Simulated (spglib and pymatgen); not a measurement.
YCoC in P4₂/mmc

Space group P4₂/mmc (No. 131); a = b = 3.6271 Å, c = 6.9147 Å, α = β = γ = 90.00°

```csv
atom,site,symmetry,x,y,z
Y,2e,-4m2,0.0000,0.0000,0.2500
Co,2b,mmm.,0.5000,0.5000,0.5000
C,2c,mmm.,0.0000,0.5000,0.0000
```

All C atoms are moved by 0.15 Å along [110], the rest is kept.

Q: Which space group has the crystal after this change?

A: Orthorhombic, point group mm2 (order 4, from 16), Pearson symbol oS12. Sites in one of the equivalent settings:

Space group Ama2 (No. 40); a = 6.915 Å, b = 5.130 Å, c = 5.130 Å, α = 90.00°, β = 90.00°, γ = 90.00°

```csv
atom,site,symmetry,x,y,z
Y,4a,..2,0.0000,0.0000,0.0000
Co,4b,m..,0.2500,0.0000,0.5000
C,4b,m..,0.2500,0.2500,0.2792
```

Structure: Materials Project mp-21422, relaxed with DFT. (spglib and pymatgen; tolerance 0.01 Å.)
